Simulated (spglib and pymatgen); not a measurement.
**SmYCo$_{10}$ in Pmmm**

Space group Pmmm (No. 47); a = 3.9303 Å, b = 4.9104 Å, c = 8.5166 Å, α = β = γ = 90.00°

```csv
atom,site,symmetry,x,y,z
Sm,1e,mmm,0.0000,0.5000,0.0000
Y,1c,mmm,0.0000,0.0000,0.5000
Co,2r,mm2,0.0000,0.5000,0.3339
Co,2q,mm2,0.0000,0.0000,0.1676
Co,1h,mmm,0.5000,0.5000,0.5000
Co,1b,mmm,0.5000,0.0000,0.0000
Co,4v,m..,0.5000,0.2489,0.2515
```

Do the factor-group analysis of the Γ-point phonons.

Point group mmm, 12 atoms in the primitive cell, 36 modes. Γ = 4Ag + B1g + 3B2g + 4B3g + Au + 8B1u + 8B2u + 7B3u. Acoustic: B1u + B2u + B3u. IR active: 7B1u + 7B2u + 6B3u. Raman active: 4Ag + B1g + 3B2g + 4B3g. Silent: Au. (Labels as in phonopy's character tables, standard setting.)

Structure: Materials Project mp-1219018, relaxed with DFT. (spglib and pymatgen; tolerance 0.01 Å.)
